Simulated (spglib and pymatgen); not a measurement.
La(FeSi)2 in I4/mmm

Space group I4/mmm (No. 139); a = 4.0392 Å, b = 4.0392 Å, c = 9.9402 Å, α = 90.00°, β = 90.00°, γ = 90.00°

```tsv
atom	site	symmetry	x	y	z
La	2a	4/mmm	0.0000	0.0000	0.0000
Fe	4d	-4m2	0.0000	0.5000	0.2500
Si	4e	4mm	0.0000	0.0000	0.3512
```

Q: Do the factor-group analysis of the Γ-point phonons.

A: Point group 4/mmm, 5 atoms in the primitive cell, 15 modes. Γ = A1g + B1g + 2Eg + 3A2u + 3Eu. Acoustic: A2u + Eu. IR active: 2A2u + 2Eu. Raman active: A1g + B1g + 2Eg. Silent: none. (Labels as in phonopy's character tables, standard setting.)

Q: State what symmetry allows for the dielectric, piezoelectric and elastic tensors.

A: 
```
Property                                                                               Result
------------------------  -------------------------------------------------------------------
Point group                                                                             4/mmm
Centre of inversion                                                                       yes
Chiral (Sohncke) group                                                                     no
Spontaneous polarisation                                                            forbidden
Dielectric tensor                                       2 independent; non-zero ε11, ε22, ε33
Piezoelectric tensor                                                                 all zero
Elastic tensor            6 independent; non-zero C11, C12, C13, C22, C23, C33, C44, C55, C66
```

(Cartesian frame: a along x, b in the xy plane; Voigt indices.)

Structure: Materials Project mp-4088, relaxed with DFT. Worked out with spglib and pymatgen to 0.01 Å.
